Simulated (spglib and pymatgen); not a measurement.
```
SrBr2
1.0
   11.39591     0.00000     0.00000
    0.00000     4.73753     0.00000
    0.00000     0.00000     7.83341
Sr Br
4 8
Direct
  0.83164   0.25000   0.13137
  0.16836   0.75000   0.86863
  0.66836   0.75000   0.63137
  0.33164   0.25000   0.36863
  0.39118   0.75000   0.62209
  0.60882   0.25000   0.37791
  0.10882   0.25000   0.12209
  0.89118   0.75000   0.87791
  0.12597   0.25000   0.62510
  0.87403   0.75000   0.37490
  0.37403   0.75000   0.12510
  0.62597   0.25000   0.87490
```

### Question
Compute the reciprocal basis b1, b2, b3 (a_i·b_j = 2π δ_ij).

### Answer
rows in 1/Å:
```
0.5514  0.0000  0.0000
0.0000  1.3263  0.0000
0.0000  0.0000  0.8021
```

Zone volume 0.5865 Å⁻³.

### Question
How many irreducible k-points remain of a Γ-centred 4×8×6 mesh, with time reversal?

### Answer
60 of 192.

Structure: Materials Project mp-567744, relaxed with DFT. Analysis: spglib and pymatgen, 0.01 Å.
